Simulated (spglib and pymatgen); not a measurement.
Space group Pnma (No. 62); a = 6.976 Å, b = 4.063 Å, c = 7.867 Å, α = 90.00°, β = 90.00°, γ = 90.00°

```tsv
atom	site	symmetry	x	y	z
Tm	4c	.m.	0.0342	0.2500	0.1918
As	4c	.m.	0.2436	0.2500	0.8788
Pd	4c	.m.	0.1417	0.2500	0.5630
```

Which reflections appear in the electron diffraction pattern down [210]?

one of each Friedel pair, out to 0.92 1/Å (kinematic intensities, thin crystal, no double diffraction; above 0.5 % of the strongest):

| hkl | g (1/Å) | d (Å) | I (%) |
|---|---|---|---|
| 002 | 0.254 | 3.933 | 13 |
| 004 | 0.508 | 1.967 | 32 |
| 1 -2 1 | 0.528 | 1.893 | 1.5 |
| 1 -2 -1 | 0.528 | 1.893 | 1.5 |
| 1 -2 3 | 0.639 | 1.565 | 100 |
| 1 -2 -3 | 0.639 | 1.565 | 100 |
| 1 -2 4 | 0.722 | 1.385 | 9.0 |
| 1 -2 -4 | 0.722 | 1.385 | 9.0 |
| 1 -2 5 | 0.817 | 1.225 | 68 |
| 1 -2 -5 | 0.817 | 1.225 | 68 |
| 1 -2 6 | 0.919 | 1.088 | 54 |
| 1 -2 -6 | 0.919 | 1.088 | 54 |

Structure: Materials Project mp-1095625, relaxed with DFT. (spglib and pymatgen; tolerance 0.01 Å.)
